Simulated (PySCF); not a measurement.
**Computed properties of hydroxy(silylmethyl)silane (CH₈OSi₂), SMILES [SiH3]C[SiH2]O**

hydroxy(silylmethyl)silane (CH8OSi2), SMILES O[SiH2]C[SiH3]. The structure is a stationary point at r2SCAN-D4/def2-SVP. The values are those of a single conformer. All values are computed for the isolated molecule unless a solvent is named; none is compared with measurement here.

**Structure.** All 30 harmonic modes at r2SCAN-D4/def2-SVP (PySCF) are real, so it is a minimum. With heavy atoms numbered as in [OH:1][SiH2:2][CH2:3][SiH3:4], the shortest bond between them is O1–Si2 at 1.671 Å and the longest C3–Si4 at 1.884 Å.

**Vibrations.** The strongest infrared lines (harmonic, unscaled, degenerate partners summed) lie at 902 cm⁻¹ (283 km/mol, H 85 %, Si 9 %), 823 cm⁻¹ (245 km/mol, H 45 %, O 32 %, Si 16 %), 1068 cm⁻¹ (171 km/mol, H 58 %, C 36 %). The softest mode is at 49 cm⁻¹ and the zero-point energy is 51.9 kcal/mol.

**Electronic structure.** ωB97X/def2-TZVP (PySCF) places the frontier levels at -10.79 and 2.11 eV, a gap of 12.90 eV, and gives a dipole moment of 1.82 D and a mean polarisability of 67.4 bohr³. PBE/def2-TZVP (PySCF) at the same geometry gives -6.98 and -0.76 eV, so its gap is 6.68 eV narrower. An orbital gap is neither the optical nor the fundamental gap.

**Excitations.** TDDFT-M06-2X/def2-SVPD (PySCF) has S1 at 7.19 eV (173 nm, f = 0.030, weak); the most intense of the 10 singlets computed lies at 8.69 eV (f = 0.20). T1 (TDA) is at 6.94 eV. TDDFT-PBE/def2-SVPD (PySCF) puts S1 at 6.25 eV. No vertical singlet excitation falls in the visible range (under 3.1 eV).

**NMR.** GIAO shifts at PBE0/pcSseg-1 (PySCF) (non-relativistic, atoms alike by connectivity averaged): ¹³C at -2.7 ppm against TMS; ¹H from 0.4 to 5.2 ppm against TMS; ²⁹Si from -74.7 to -9.5 ppm against TMS.

**Solvation.** SMD-M06-2X/6-31G* (PySCF) gives -3.1 kcal/mol in water, -4.5 kcal/mol in acetone, -3.3 kcal/mol in dimethylsulfoxide (1 M in both phases, gas-phase geometry); of these solvents acetone holds the molecule best.
